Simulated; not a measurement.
# S on Cu(100): change of the work function, part 2 of 4

Wanted: Δφ(θ) for S/Cu(100), starting from the hollow site.

Plane-wave DFT, PBE, built-in PAW (set soft_1); PAW set soft_1.

So far, work function, upper face (eV): step 2 (the clean slab) 4.57.

## (3) The covered slab, k-mesh 4×4×1, coverage 0.111 ML

System of this step: Cu36S (S/Cu(100)). The cell holds 37 atoms: 36 Cu and 1 S. Cell: a = 7.658 Å, b = 7.658 Å, c = 25.059 Å, α = 90.0°, β = 90.0°, γ = 90.0°. Vacuum lies along c.

The clean slab as it ended is repeated in the plane and the adsorbate is set on one face; the cell's size fixes the coverage, and the k-mesh shrinks with it to keep the sampling density about even. Adsorbate and upper layers relax, since the dipole depends on the height.

input.yaml

```yaml
crystal:
  lattice:
    - [7.6579664403, 0.0, 0.0]
    - [0.0, 7.6579664403, 0.0]
    - [0.0, 0.0, 25.0591172588]
  atoms:
    - { symbol: Cu, position: [0.1666666667, 0.1666666667, 0.3591507198] }
    - { symbol: Cu, position: [0.0, 0.0, 0.4311803919] }
    - { symbol: Cu, position: [0.1666666667, 0.1666666667, 0.5044216815] }
    - { symbol: Cu, position: [0.0, 0.0, 0.5752661655] }
    - { symbol: Cu, position: [0.1666666667, 0.5, 0.3591507198] }
    - { symbol: Cu, position: [0.0, 0.3333333333, 0.4311803919] }
    - { symbol: Cu, position: [0.1666666667, 0.5, 0.5044216815] }
    - { symbol: Cu, position: [0.0, 0.3333333333, 0.5752661655] }
    - { symbol: Cu, position: [0.1666666667, 0.8333333333, 0.3591507198] }
    - { symbol: Cu, position: [0.0, 0.6666666667, 0.4311803919] }
    - { symbol: Cu, position: [0.1666666667, 0.8333333333, 0.5044216815] }
    - { symbol: Cu, position: [0.0, 0.6666666667, 0.5752661655] }
    - { symbol: Cu, position: [0.5, 0.1666666667, 0.3591507198] }
    - { symbol: Cu, position: [0.3333333333, 0.0, 0.4311803919] }
    - { symbol: Cu, position: [0.5, 0.1666666667, 0.5044216815] }
    - { symbol: Cu, position: [0.3333333333, 0.0, 0.5752661655] }
    - { symbol: Cu, position: [0.5, 0.5, 0.3591507198] }
    - { symbol: Cu, position: [0.3333333333, 0.3333333333, 0.4311803919] }
    - { symbol: Cu, position: [0.5, 0.5, 0.5044216815] }
    - { symbol: Cu, position: [0.3333333333, 0.3333333333, 0.5752661655] }
    - { symbol: Cu, position: [0.5, 0.8333333333, 0.3591507198] }
    - { symbol: Cu, position: [0.3333333333, 0.6666666667, 0.4311803919] }
    - { symbol: Cu, position: [0.5, 0.8333333333, 0.5044216815] }
    - { symbol: Cu, position: [0.3333333333, 0.6666666667, 0.5752661655] }
    - { symbol: Cu, position: [0.8333333333, 0.1666666667, 0.3591507198] }
    - { symbol: Cu, position: [0.6666666667, 0.0, 0.4311803919] }
    - { symbol: Cu, position: [0.8333333333, 0.1666666667, 0.5044216815] }
    - { symbol: Cu, position: [0.6666666667, 0.0, 0.5752661655] }
    - { symbol: Cu, position: [0.8333333333, 0.5, 0.3591507198] }
    - { symbol: Cu, position: [0.6666666667, 0.3333333333, 0.4311803919] }
    - { symbol: Cu, position: [0.8333333333, 0.5, 0.5044216815] }
    - { symbol: Cu, position: [0.6666666667, 0.3333333333, 0.5752661655] }
    - { symbol: Cu, position: [0.8333333333, 0.8333333333, 0.3591507198] }
    - { symbol: Cu, position: [0.6666666667, 0.6666666667, 0.4311803919] }
    - { symbol: Cu, position: [0.8333333333, 0.8333333333, 0.5044216815] }
    - { symbol: Cu, position: [0.6666666667, 0.6666666667, 0.5752661655] }
    - { symbol: S, position: [0.1666666667, 0.1666666667, 0.6408492802] }
kpoints:
  mp_grid: { grid: [4, 4, 1] }
hamiltonian:
  xc: pbe
  pseudopotentials: { kind: paw, paw: { folder: soft_1 } }
scf:
  occupations: { method: fermi_dirac, width: 0.1 }
  convergence: { dr2_threshold: 1.0e-08 }
efield:
  axis: 3
  dipole_correction: true
  ramp_position: 0.97
  ramp_width: 0.06
relax:
  f_tol: 0.02
  max_steps: 60
  constraints:
    - { sites: [0, 1, 4, 5, 8, 9, 12, 13, 16, 17, 20, 21, 24, 25, 28, 29, 32, 33] }
output:
  write_potential: true
  write_density: true
  volumetric_format: npy
```

Command:

```console
> dft run input.yaml --threads 4 --pin off --max-ram 16384MiB --backend cpu --events-out ev --progress --plain --runs-dir out
```

Numbers of over 12 decimals in the logs are rounded to 6 here.

The program printed:

```text
[...]
Crystal: 37 atoms, lattice volume = 1469.578 Å³
Basis set: ecut = 420 eV, 28743 PW (Γ), exchange–correlation on 108×108×360 points (8 copies of the dense FFT grid, shifted against one another)
Bands: 414, of which v1, the nominal top of the filled ones, is band 345 counted from 1 (344 counted from 0)
Symmetry: 8 space group operations
[...]
k-points: 6 of 16
[...]
SCF iter   1: F=—  HF=-239428.864485 eV  |F-HF|=—  |Δ(HF+E_count)|=         —  Δρ=1.35e-1  dr2=1.67e2  ethr=3.10e-3  p=-0.000 e·Å  D=-1.05e-5 V/Å  ΔV_dip=0.00 eV  dr2_dipole=2.92e-1  V_vac-E_F(+/−)=4.39/4.39 eV  ⟨swp⟩=9.0  Hψ=11511  notcnv=0  defer=155
[...]
SCF iter  16: F=-239399.423719 eV  HF=-239399.423719 eV  |F-HF|=7.06e-8  |Δ(HF+E_count)|=   2.17e-7  Δρ=3.42e-7  dr2=1.17e-9  ethr=1.45e-12  p=-0.153 e·Å  D=-1.89e-2 V/Å  ΔV_dip=0.47 eV  dr2_dipole=1.98e-12  V_vac-E_F(+/−)=5.04/4.57 eV  ⟨swp⟩=8.3  Hψ=14593  notcnv=0
SCF 1 converged in 16 iterations: F = -239399.423719 eV  dr2 = 1.17e-9
[...]
relax step   1: F+E_penalty+E_count = -239399.42371880 eV  Δ(F+E_penalty+E_count) = +0.000e0 eV  max|allowed force component| = 1.742e0 eV/Å  Δτ_max = 0.0000 Å  (16 SCF iters, accepted)
[...]
SCF iter  11: F=-239399.617090 eV  HF=-239399.617090 eV  |F-HF|=1.37e-7  |Δ(HF+E_count)|=   1.13e-7  Δρ=5.90e-7  dr2=4.62e-9  ethr=1.45e-12  p=-0.126 e·Å  D=-1.55e-2 V/Å  ΔV_dip=0.39 eV  dr2_dipole=7.10e-12  V_vac-E_F(+/−)=4.96/4.57 eV  ⟨swp⟩=9.0  Hψ=15084  notcnv=0
SCF 2 converged in 11 iterations: F = -239399.617090 eV  dr2 = 4.62e-9
relax step   2: F+E_penalty+E_count = -239399.61709038 eV  Δ(F+E_penalty+E_count) = -1.934e-1 eV  max|allowed force component| = 1.068e0 eV/Å  Δτ_max = 0.1020 Å  (11 SCF iters, accepted)
SCF iter   1: F=—  HF=-239399.760612 eV  |F-HF|=—  |Δ(HF+E_count)|=         —  Δρ=2.94e-3  dr2=1.02e-1  ethr=1.60e-4  p=-0.126 e·Å  D=-1.55e-2 V/Å  ΔV_dip=0.39 eV  dr2_dipole=1.59e-2  V_vac-E_F(+/−)=4.94/4.56 eV  ⟨swp⟩=5.3  Hψ=6481  notcnv=0  defer=280
[...]
SCF iter  12: F=-239399.740688 eV  HF=-239399.740688 eV  |F-HF|=5.93e-8  |Δ(HF+E_count)|=   1.93e-7  Δρ=5.24e-7  dr2=3.34e-9  ethr=1.45e-12  p=-0.095 e·Å  D=-1.17e-2 V/Å  ΔV_dip=0.29 eV  dr2_dipole=1.13e-10  V_vac-E_F(+/−)=4.86/4.56 eV  ⟨swp⟩=8.8  Hψ=14713  notcnv=0
SCF 3 converged in 12 iterations: F = -239399.740688 eV  dr2 = 3.34e-9
[...]
relax step   3: F+E_penalty+E_count = -239399.74068794 eV  Δ(F+E_penalty+E_count) = -1.236e-1 eV  max|allowed force component| = 9.418e-2 eV/Å  Δτ_max = 0.1316 Å  (12 SCF iters, accepted)
[...]
relax step   4: F+E_penalty+E_count = -239399.74288461 eV  Δ(F+E_penalty+E_count) = -2.197e-3 eV  max|allowed force component| = 2.528e-2 eV/Å  Δτ_max = 0.0143 Å  (10 SCF iters, accepted)
SCF iter   1: F=—  HF=-239399.742400 eV  |F-HF|=—  |Δ(HF+E_count)|=         —  Δρ=2.01e-4  dr2=3.08e-4  ethr=5.48e-7  p=-0.098 e·Å  D=-1.21e-2 V/Å  ΔV_dip=0.30 eV  dr2_dipole=8.75e-6  V_vac-E_F(+/−)=4.87/4.56 eV  ⟨swp⟩=3.7  Hψ=5556  notcnv=0  defer=267
[...]
SCF iter   9: F=-239399.743106 eV  HF=-239399.743106 eV  |F-HF|=1.58e-8  |Δ(HF+E_count)|=   6.05e-9  Δρ=5.27e-7  dr2=3.51e-9  ethr=1.45e-12  p=-0.098 e·Å  D=-1.20e-2 V/Å  ΔV_dip=0.30 eV  dr2_dipole=2.40e-10  V_vac-E_F(+/−)=4.87/4.56 eV  ⟨swp⟩=7.0  Hψ=15078  notcnv=0
SCF 5 converged in 9 iterations: F = -239399.743106 eV  dr2 = 3.51e-9
relax step   5: F+E_penalty+E_count = -239399.74310579 eV  Δ(F+E_penalty+E_count) = -2.212e-4 eV  max|allowed force component| = 2.831e-3 eV/Å  Δτ_max = 0.0042 Å  (9 SCF iters, accepted)
NSCF: frozen V_eff on 6 k-points
the search or the solves at the SCF's close seem to have found levels that the self-consistency loop had missed (the run counts 1). By its estimate they hold under 1e-12 electrons; where the run keeps them, the occupations were computed again with them
[...]
SCF converged after 9 iterations
Free energy (F): -239399.743106 eV
[...]
Internal energy: -239399.292468 eV  (E = F + TS)
E sigma→0 (E₀):  -239399.517787 eV
Entropy (-TS):   -0.450638 eV (-12.179 meV/atom)
Fermi energy:    1.563687 eV
Dipole field:    D = -0.012049 V/Å  (p = -0.097853 e·Å, saw-weighted, corrected)
Work function:   Φ+ = 4.8664 eV   Φ− = 4.5645 eV
[...]
--- Forces (eV/Å), atoms counted from 1 ---
  atom   1  Cu     0.00000000     0.00000000     0.11321635
  atom   2  Cu    -0.02999637    -0.02999637    -0.11949773
  atom   3  Cu    -0.00000000     0.00000000    -0.00283058
  atom   4  Cu    -0.00030422    -0.00030422     0.00001351
  atom   5  Cu     0.00000000     0.01451107     0.12619322
  atom   6  Cu    -0.02999637     0.02999637    -0.11949773
  atom   7  Cu     0.00000000     0.00091557    -0.00133934
  atom   8  Cu    -0.00030422     0.00030422     0.00001351
  atom   9  Cu     0.00000000    -0.01451107     0.12619322
  atom  10  Cu     0.02545307     0.00000000    -0.14154117
  atom  11  Cu     0.00000000    -0.00091557    -0.00133934
  atom  12  Cu    -0.00030805     0.00000000     0.00099898
  atom  13  Cu     0.01451107     0.00000000     0.12619322
  atom  14  Cu     0.02999637    -0.02999637    -0.11949773
  atom  15  Cu     0.00091557     0.00000000    -0.00133934
  atom  16  Cu     0.00030422    -0.00030422     0.00001351
  atom  17  Cu     0.01063835     0.01063835     0.10755290
  atom  18  Cu     0.02999637     0.02999637    -0.11949773
  atom  19  Cu    -0.00011136    -0.00011136     0.00138564
  atom  20  Cu     0.00030422     0.00030422     0.00001351
  atom  21  Cu     0.01063835    -0.01063835     0.10755290
  atom  22  Cu    -0.02545307     0.00000000    -0.14154117
  atom  23  Cu    -0.00011136     0.00011136     0.00138564
  atom  24  Cu     0.00030805     0.00000000     0.00099898
  atom  25  Cu    -0.01451107     0.00000000     0.12619322
  atom  26  Cu    -0.00000000     0.02545307    -0.14154117
  atom  27  Cu    -0.00091557     0.00000000    -0.00133934
  atom  28  Cu    -0.00000000    -0.00030805     0.00099898
  atom  29  Cu    -0.01063835     0.01063835     0.10755290
  atom  30  Cu    -0.00000000    -0.02545307    -0.14154117
  atom  31  Cu     0.00011136    -0.00011136     0.00138564
  atom  32  Cu    -0.00000000     0.00030805     0.00099898
  atom  33  Cu    -0.01063835    -0.01063835     0.10755290
  atom  34  Cu    -0.00000000    -0.00000000    -0.00425303
  atom  35  Cu     0.00011136     0.00011136     0.00138564
  atom  36  Cu    -0.00000000    -0.00000000    -0.00048203
  atom  37  S     -0.00000000     0.00000000    -0.00065111
  max |Σ_I F_I| component: 6.37e-5 eV/Å
--- Band table (eV; the first three rows and the last of 6) ---
  k-point 0: bands = [... 341 lower, 0.6193, 0.7972, 1.1355, 1.1716, 1.3712, 1.3712, 1.6506, 1.7129, ... 65 higher]
  k-point 1: bands = [... 341 lower, 0.8746, 1.0470, 1.3290, 1.3801, 1.4418, 1.5465, 1.6895, 1.8002, ... 65 higher]
  k-point 2: bands = [... 341 lower, 0.9242, 1.2040, 1.3076, 1.5457, 1.7707, 1.9370, 2.0093, 2.0703, ... 65 higher]
  k-point 5: bands = [... 341 lower, 1.7975, 1.8064, 1.8257, 1.8376, 1.8555, 1.8555, 1.9228, 2.4577, ... 65 higher]
--- Relaxed structure (5 steps of the walk, 5 accepted, 0 SCFs on fresh bases) ---
  F+E_penalty+E_count = -239399.74310579 eV   max|allowed force component| = 2.831e-3 eV/Å
  atoms:
    - { symbol: Cu, position: [0.166667, 0.166667, 0.359151] }
    - { symbol: Cu, position: [1.6666659794015232e-11, 1.6666659794015232e-11, 0.4311803919] }
    - { symbol: Cu, position: [0.166667, 0.166667, 0.502975] }
    - { symbol: Cu, position: [-0.0038285, -0.0038285, 0.578390] }
    - { symbol: Cu, position: [0.166667, 0.500000, 0.359151] }
    - { symbol: Cu, position: [1.6666659794015232e-11, 0.333333, 0.4311803919] }
    - { symbol: Cu, position: [0.166667, 0.498361, 0.504367] }
    - { symbol: Cu, position: [-0.0038285, 0.337162, 0.578390] }
    - { symbol: Cu, position: [0.166667, 0.833333, 0.359151] }
    - { symbol: Cu, position: [1.6666659794015232e-11, 0.666667, 0.4311803919] }
    - { symbol: Cu, position: [0.166667, 0.834973, 0.504367] }
    - { symbol: Cu, position: [-0.000330675, 0.666667, 0.574174] }
    - { symbol: Cu, position: [0.500000, 0.166667, 0.359151] }
    - { symbol: Cu, position: [0.333333, 1.6666659794015232e-11, 0.4311803919] }
    - { symbol: Cu, position: [0.498361, 0.166667, 0.504367] }
    - { symbol: Cu, position: [0.337162, -0.0038285, 0.578390] }
    - { symbol: Cu, position: [0.500000, 0.500000, 0.359151] }
    - { symbol: Cu, position: [0.333333, 0.333333, 0.4311803919] }
    - { symbol: Cu, position: [0.498371, 0.498371, 0.504752] }
    - { symbol: Cu, position: [0.337162, 0.337162, 0.578390] }
    - { symbol: Cu, position: [0.500000, 0.833333, 0.359151] }
    - { symbol: Cu, position: [0.333333, 0.666667, 0.4311803919] }
    - { symbol: Cu, position: [0.498371, 0.834962, 0.504752] }
    - { symbol: Cu, position: [0.333664, 0.666667, 0.574174] }
    - { symbol: Cu, position: [0.833333, 0.166667, 0.359151] }
    - { symbol: Cu, position: [0.666667, 1.6666659794015232e-11, 0.4311803919] }
    - { symbol: Cu, position: [0.834973, 0.166667, 0.504367] }
    - { symbol: Cu, position: [0.666667, -0.000330675, 0.574174] }
    - { symbol: Cu, position: [0.833333, 0.500000, 0.359151] }
    - { symbol: Cu, position: [0.666667, 0.333333, 0.4311803919] }
    - { symbol: Cu, position: [0.834962, 0.498371, 0.504752] }
    - { symbol: Cu, position: [0.666667, 0.333664, 0.574174] }
    - { symbol: Cu, position: [0.833333, 0.833333, 0.359151] }
    - { symbol: Cu, position: [0.666667, 0.666667, 0.4311803919] }
    - { symbol: Cu, position: [0.834962, 0.834962, 0.504752] }
    - { symbol: Cu, position: [0.666667, 0.666667, 0.575021] }
    - { symbol: S, position: [0.166667, 0.166667, 0.631861] }
```

Wall time 18 min (4 threads of Arm Neoverse V1, shared host); peak memory 11 GiB.

The steps of the relaxation:

| step | energy less that of the first step (eV) | largest force component (eV/Å) |
| --- | --- | --- |
| 1 | 0.0000 | 1.7416 |
| 2 | -0.1934 | 1.0681 |
| 3 | -0.3170 | 0.0942 |
| 4 | -0.3192 | 0.0253 |
| 5 | -0.3194 | 0.0028 |

The run keeps the 8 symmetry operations that it works with, so distortions that break them were not tested.

The atoms that moved most (Å):

| atom | dx | dy | dz | length |
| --- | --- | --- | --- | --- |
| S37 | 0.000 | 0.000 | -0.225 | 0.225 |
| Cu4 | -0.029 | -0.029 | 0.078 | 0.089 |
| Cu8 | -0.029 | 0.029 | 0.078 | 0.089 |
| Cu16 | 0.029 | -0.029 | 0.078 | 0.089 |
| Cu20 | 0.029 | 0.029 | 0.078 | 0.089 |
| Cu3 | 0.000 | 0.000 | -0.036 | 0.036 |
| Cu12 | -0.003 | 0.000 | -0.027 | 0.027 |
| Cu28 | 0.000 | -0.003 | -0.027 | 0.027 |

The relaxed structure:

```xyz
37
Lattice="7.6580 0.0000 0.0000 0.0000 7.6580 0.0000 0.0000 0.0000 25.0591" Properties=species:S:1:pos:R:3
Cu    1.2763    1.2763    9.0000
Cu    0.0000    0.0000   10.8050
Cu    1.2763    1.2763   12.6041
Cu   -0.0293   -0.0293   14.4939
Cu    1.2763    3.8290    9.0000
Cu    0.0000    2.5527   10.8050
Cu    1.2763    3.8164   12.6390
Cu   -0.0293    2.5820   14.4939
Cu    1.2763    6.3816    9.0000
Cu    0.0000    5.1053   10.8050
Cu    1.2763    6.3942   12.6390
Cu   -0.0025    5.1053   14.3883
Cu    3.8290    1.2763    9.0000
Cu    2.5527    0.0000   10.8050
Cu    3.8164    1.2763   12.6390
Cu    2.5820   -0.0293   14.4939
Cu    3.8290    3.8290    9.0000
Cu    2.5527    2.5527   10.8050
Cu    3.8165    3.8165   12.6486
Cu    2.5820    2.5820   14.4939
Cu    3.8290    6.3816    9.0000
Cu    2.5527    5.1053   10.8050
Cu    3.8165    6.3941   12.6486
Cu    2.5552    5.1053   14.3883
Cu    6.3816    1.2763    9.0000
Cu    5.1053    0.0000   10.8050
Cu    6.3942    1.2763   12.6390
Cu    5.1053   -0.0025   14.3883
Cu    6.3816    3.8290    9.0000
Cu    5.1053    2.5527   10.8050
Cu    6.3941    3.8165   12.6486
Cu    5.1053    2.5552   14.3883
Cu    6.3816    6.3816    9.0000
Cu    5.1053    5.1053   10.8050
Cu    6.3941    6.3941   12.6486
Cu    5.1053    5.1053   14.4095
S     1.2763    1.2763   15.8339
```

This step gave:

```yaml
energy_at_zero_smearing: -239399.5178 eV
work_function_upper_face: 4.866 eV
work_function_lower_face: 4.565 eV
dipole_along_the_normal: -0.09785 e·Å
step_between_the_vacuum_levels: 0.3019 eV
```

Running mean over 1.805 Å of the planar mean; the ramp of the sawtooth is left out. Electron's electrostatic potential energy less the Fermi level against z:

| z (Å) | electron's electrostatic potential energy less the Fermi level (eV) |
| --- | --- |
| 4 | 4.56 |
| 5 | 4.56 |
| 6 | 4.53 |
| 7 | 4.08 |
| 8 | -1.80 |
| 9 | -9.22 |
| 10 | -9.65 |
| 11 | -9.66 |
| 12 | -9.46 |
| 13 | -9.75 |
| 14 | -9.66 |
| 15 | -7.23 |
| 16 | 1.84 |
| 17 | 4.25 |
| 18 | 4.83 |
| 19 | 4.86 |
| 20 | 4.87 |
| 21 | 4.87 |

The relaxation took 5 steps and lowered the energy by 0.32 eV; the largest force on the free atoms ends at 0.0028 eV/Å.

The covered face has 4.87 eV, +0.30 eV against the clean one; the bare back face has moved by -0.02 eV, a measure of how thin the slab is.

(Part 2 of 4 ends here.)

[Logs are printed without paths, hosts, clocks, repeated set-up lines and the standing remarks that a program may print on its own settings, such as how far it seeks lower states.]

[Hosts, paths, dates, database ids (printed as entryN), source tags and the programs' standing remarks are cut or masked in the printed files.]

[Maps of the electrostatic potential energy from the program leave out the sawtooth potential of an applied field or a dipole correction, so their vacuum need not be flat; planar profiles and work functions include it.]
